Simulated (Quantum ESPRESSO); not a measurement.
# Electric field gradients in KRb2ScI6

```xyz
10
Lattice="0.0000 6.2515 6.2515 6.2515 0.0000 6.2515 6.2515 6.2515 0.0000" Properties=species:S:1:pos:R:3 pbc="T T T"
K      6.2515     6.2515     6.2515
Rb     9.3773     9.3773     9.3773
Rb     3.1258     3.1258     3.1258
Sc     0.0000     0.0000     0.0000
I      2.8912     6.2515     6.2515
I      9.6118     6.2515     6.2515
I      6.2515     2.8912     6.2515
I      6.2515     9.6118     6.2515
I      6.2515     6.2515     2.8912
I      6.2515     6.2515     9.6118
```
The cell comes from the Materials Project (a computed structure). It is KRb2ScI6 in Fm-3m; whether this form has been observed was not checked. Stability against distortions was not tested. The run has no spin polarisation.

Computed: field gradients by PBE PAW (JTH datasets; density from pw.x of a modified build of Quantum ESPRESSO, gradients reconstructed from it by a script), 20 Ha, k-mesh 3×3×3 through Γ.

| site | site symmetry | Vzz (a.u.) | η_Q | ∣C_Q∣ (MHz) |
|---|---|---|---|---|
| K (atom 1) | m-3m | 0 | – | 0 (³⁹K) |
| Rb (atoms 2, 3) | -43m | 0 | – | 0 (⁸⁵Rb) |
| Sc (atom 4) | m-3m | 0 | – | 0 (⁴⁵Sc) |
| I (atoms 5, 6, 7, 8, 9, 10) | 4mm | 2.002 | 0.00 | 327 (¹²⁷I) |

Quadrupole moments taken as inputs (sizes, barn, from the tables of PySCF and pymatgen): ³⁹K 0.0585, ⁸⁵Rb 0.276, ⁴⁵Sc 0.22, ¹²⁷I 0.696.

Principal values are ordered |Vxx| ≤ |Vyy| ≤ |Vzz|, η = (Vxx − Vyy)/Vzz, and C_Q = eQVzz/h is given by its size. Cores are frozen. I had no test against all-electron runs. Spin–orbit coupling is left out, a limit on I.
